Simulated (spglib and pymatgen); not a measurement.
A powder of Ta3Ga2 is tetragonal.

Simulated powder pattern, Fe Kα, λ = 1.93735 Å (kinematic, ideal powder, no thermal factors, no anomalous dispersion; the 18 strongest lines at most, above 1 %, up to 2θ = 90°):

```csv
2θ (°),I/Imax (%)
36.82,20
39.94,22
46.61,70
47.09,21
49.68,100
53.05,54
61.22,4.7
63.41,3.3
67.29,19
71.23,13
73.62,3.8
77.98,2.4
78.34,6.7
79.25,5.6
80.31,20
82.62,21
86.17,8.7
87.21,2.5
```

Question: What lattice and cell parameters give these lines?

Answer: Centring P, a = b = 6.859 Å, c = 3.497 Å, α = β = γ = 90.00°. Lines: 36.82° (210), 39.94° (111), 46.61° (201), 47.09° (220), 49.68° (211), 53.05° (310), 61.22° (320), 63.41° (311), 67.29° (002), 71.23° (410), 73.62° (330), 77.98° (401), 78.34° (420), 79.25° (212), 80.31° (411), 82.62° (331), 86.17° (222), 87.21° (421). The structure behind the pattern has space group P4/mbm (No. 127); the lines alone need not fix it.

The structure is the DFT-relaxed one (GGA, GGA+U or r2SCAN) of Materials Project entry mp-16756. (spglib and pymatgen; tolerance 0.01 Å.)
